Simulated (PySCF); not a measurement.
Cl₂GeH, SMILES [Cl][GeH][Cl] (connectivity only; charge and spin as stated), charge +1, multiplicity 1. Atoms are numbered in the order given.

```xyz
4

Cl     0.0000     1.7524     0.5429
Ge     0.0000     0.0000    -0.5134
Cl     0.0000    -1.7524     0.5429
H      0.0000     0.0000    -2.0325
```
Charge +1, spin multiplicity 1.

Geometry optimised at r2SCAN-D4/def2-TZVP. The spin state was assumed, not searched. The isomer is the one that the SMILES or the coordinates give; other isomers of the formula were not compared.

These are PBE/def2-TZVPD run with PySCF values and carry that method's errors.

Symmetry labels are those of the subgroup C2v that the program uses (full group C2v).

Computed valence orbital energies around the gap with their symmetry:
| orbital | symmetry | energy (eV) |
|---|---|---|
| HOMO−7 | B2 | -26.96 |
| HOMO−6 | A1 | -20.30 |
| HOMO−5 | A1 | -16.67 |
| HOMO−4 | B2 | -16.63 |
| HOMO−3 | B1 | -15.21 |
| HOMO−2 | A2 | -14.44 |
| HOMO−1 | A1 | -14.37 |
| HOMO | B2 | -14.17 |
| LUMO | B1 | -9.86 |
| LUMO+1 | A1 | -8.91 |
| LUMO+2 | B2 | -6.19 |
| LUMO+3 | A1 | -4.87 |
